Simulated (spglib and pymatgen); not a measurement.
# Ba2ZnBi2: a form to analyse

Ba2ZnBi2: orthorhombic, a = 7.3774 Å, b = 14.5178 Å, c = 7.1766 Å, α = 90.00°, β = 90.00°, γ = 90.00°.

Problem. Compute d for (2 1 -1) and (203) and their interplanar angle.

Solution. d(2 1 -1) = 3.200 Å, d(203) = 2.007 Å, angle between normals 84.4°; both lie in the zone [3 -8 -2].

Problem. Give the spacings of the planes (-1 3 -2) and (2 -1 2) and the angle between them.

Solution. d(-1 3 -2) = 2.685 Å, d(2 -1 2) = 2.533 Å, angle between normals 151.0°; both lie in the zone [4 -2 -5].

Problem. Give the spacings of the planes (221) and (013) and the angle between them.

Solution. d(221) = 2.990 Å, d(013) = 2.360 Å, angle between normals 61.4°; both lie in the zone [5 -6 2].

Structure: Materials Project mp-1079130, relaxed with DFT. (spglib and pymatgen; tolerance 0.01 Å.)
